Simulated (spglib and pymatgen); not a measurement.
A powder of CaMn7O12 is trigonal.

Simulated powder pattern, Cu Kα, λ = 1.54184 Å (kinematic, ideal powder, no thermal factors, no anomalous dispersion; the 18 strongest lines at most, above 1 %, up to 2θ = 90°):

```json
[
 {"2θ (°)": "16.75", "I/Imax (%)": "1.9"},
 {"2θ (°)": "23.72", "I/Imax (%)": "2.6"},
 {"2θ (°)": "29.13", "I/Imax (%)": "2.3"},
 {"2θ (°)": "33.71", "I/Imax (%)": "100"},
 {"2θ (°)": "33.88", "I/Imax (%)": "93"},
 {"2θ (°)": "37.87", "I/Imax (%)": "9.1"},
 {"2θ (°)": "37.98", "I/Imax (%)": "6.0"},
 {"2θ (°)": "45.14", "I/Imax (%)": "2.0"},
 {"2θ (°)": "45.24", "I/Imax (%)": "2.3"},
 {"2θ (°)": "45.41", "I/Imax (%)": "2.0"},
 {"2θ (°)": "48.54", "I/Imax (%)": "54"},
 {"2θ (°)": "60.29", "I/Imax (%)": "24"},
 {"2θ (°)": "60.40", "I/Imax (%)": "49"},
 {"2θ (°)": "60.73", "I/Imax (%)": "24"},
 {"2θ (°)": "70.88", "I/Imax (%)": "11"},
 {"2θ (°)": "71.28", "I/Imax (%)": "12"},
 {"2θ (°)": "80.92", "I/Imax (%)": "15"},
 {"2θ (°)": "81.21", "I/Imax (%)": "14"}
]
```

**Question.** Index the lines and give the lattice centring and cell parameters.

**Answer.** Centring R, a = b = 10.636 Å, c = 6.465 Å, α = β = 90.00°, γ = 120.00°. Lines: 16.75° (1 0 -1 1), 23.72° (0 2 -2 1), 29.13° (2 1 -3 1)+(3 -1 -2 1), 33.71° (2 2 -4 0), 33.88° (2 0 -2 2), 37.87° (1 3 -4 1)+(4 -3 -1 1), 37.98° (3 -2 -1 2)+(1 2 -3 2), 45.14° (3 2 -5 1)+(5 -2 -3 1), 45.24° (4 -1 -3 2)+(3 1 -4 2), 45.41° (2 -1 -1 3)+(1 1 -2 3), 48.54° (0 4 -4 2), 60.29° (6 0 -6 0), 60.40° (6 -2 -4 2)+(4 2 -6 2), 60.73° (0 2 -2 4), 70.88° (4 4 -8 0), 71.28° (4 0 -4 4), 80.92° (8 -6 -2 2)+(2 6 -8 2), 81.21° (2 4 -6 4)+(6 -4 -2 4). The structure behind the pattern has space group R-3, hexagonal axes (No. 148); the lines alone need not fix it.

The structure is the DFT-relaxed one (GGA, GGA+U or r2SCAN) of Materials Project entry mp-1105355. (spglib and pymatgen; tolerance 0.01 Å.)
